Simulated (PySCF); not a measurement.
Gas-phase reaction: 2 SiHF2 + 4 Cl + 2 SiCl4 ⇌ 4 SiCl3F + H2

Method: PySCF energies plus ideal-gas RRHO corrections (1 bar). † marks an energy on the PBE0/def2-TZVP geometry and frequencies; other levels use their own. MP2 freezes the core. 6-31G* has spherical d functions here. Open shells (unrestricted): SiHF2 (multiplicity 2), Cl (multiplicity 2, electronic degeneracy 6); the rest are closed-shell singlets. Spin-orbit splitting is ignored; it lowers the true energy and changes the entropy of Cl. SiHF2: computed as isolated molecules; such fragments, hydroxides, amides, oligomers or adducts are transient or little studied in the gas. MP2 isn't extrapolated to the basis-set limit; its ΔH°(298 K) is -1479.9 kJ in def2-SVP and -1599.9 kJ in def2-TZVPP. The harmonic model lacks anharmonicity and excited electronic states, which grow with temperature; levels with a mode under 35 cm⁻¹ are left out.

```
level               ΔE electronic, kJ  ΔH°(298 K), kJ  ΔS°(298 K), J/K  ΔG°(1000 K), kJ
------------------  -----------------  --------------  ---------------  ---------------
BLYP/def2-TZVP†                 -1451           -1446             -424            -1027
HF/6-31G*                       -1130           -1128             -428             -705
HF/def2-TZVP†                   -1168           -1163             -424             -744
MP2/def2-SVP†                   -1485           -1480             -424            -1061
MP2/def2-TZVPP†                 -1605           -1600             -424            -1181
PBE/def2-TZVP†                  -1552           -1547             -424            -1128
r2SCAN/def2-TZVP†               -1571           -1567             -424            -1148
ωB97X-V/def2-TZVP†              -1577           -1572             -424            -1153
```
ΔH° is lowest at MP2/def2-TZVPP† and highest at HF/6-31G*. No reference value is set beside these.
